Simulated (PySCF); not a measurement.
Gas-phase reaction: borazine + 3 H2 ⇌ 3 H2BNH2

Energies from PySCF, thermal terms from the rigid-rotor harmonic-oscillator model, ideal gas at 1 bar. † marks an energy on the PBE0/def2-TZVP geometry and frequencies; other levels use their own. MP2 freezes the core. 6-31G* has spherical d functions here. All species are closed-shell singlets. B3LYP is the form with VWN-RPA correlation. H2BNH2: computed as isolated molecules; such fragments, hydroxides, amides, oligomers or adducts are transient or little studied in the gas. MP2 isn't extrapolated to the basis-set limit; its ΔH°(298 K) is 266.0 kJ in def2-SVP and 253.6 kJ in def2-TZVPP. The harmonic model lacks anharmonicity and excited electronic states, which grow with temperature; levels with a mode under 35 cm⁻¹ are left out.

```json
[
 {"level": "B3LYP/6-31G*", "ΔE electronic, kJ": "208", "ΔH°(298 K), kJ": "252", "ΔS°(298 K), J/K": "8", "ΔG°(800 K), kJ": "256"},
 {"level": "B3LYP/def2-TZVP†", "ΔE electronic, kJ": "178", "ΔH°(298 K), kJ": "222", "ΔS°(298 K), J/K": "6", "ΔG°(800 K), kJ": "228"},
 {"level": "HF/6-31G*", "ΔE electronic, kJ": "171", "ΔH°(298 K), kJ": "220", "ΔS°(298 K), J/K": "8", "ΔG°(800 K), kJ": "224"},
 {"level": "HF/def2-TZVP†", "ΔE electronic, kJ": "163", "ΔH°(298 K), kJ": "208", "ΔS°(298 K), J/K": "6", "ΔG°(800 K), kJ": "214"},
 {"level": "MP2/def2-SVP†", "ΔE electronic, kJ": "222", "ΔH°(298 K), kJ": "266", "ΔS°(298 K), J/K": "6", "ΔG°(800 K), kJ": "272"},
 {"level": "PBE0/def2-SVP†", "ΔE electronic, kJ": "202", "ΔH°(298 K), kJ": "246", "ΔS°(298 K), J/K": "6", "ΔG°(800 K), kJ": "252"},
 {"level": "PBE0/def2-TZVP", "ΔE electronic, kJ": "186", "ΔH°(298 K), kJ": "231", "ΔS°(298 K), J/K": "6", "ΔG°(800 K), kJ": "236"},
 {"level": "r2SCAN/def2-TZVP†", "ΔE electronic, kJ": "208", "ΔH°(298 K), kJ": "252", "ΔS°(298 K), J/K": "6", "ΔG°(800 K), kJ": "258"},
 {"level": "LDA/def2-TZVP†", "ΔE electronic, kJ": "212", "ΔH°(298 K), kJ": "257", "ΔS°(298 K), J/K": "6", "ΔG°(800 K), kJ": "262"},
 {"level": "ωB97M-V/def2-TZVP†", "ΔE electronic, kJ": "198", "ΔH°(298 K), kJ": "242", "ΔS°(298 K), J/K": "6", "ΔG°(800 K), kJ": "248"}
]
```
ΔH° is lowest at HF/def2-TZVP† and highest at MP2/def2-SVP†. No reference value is set beside these.
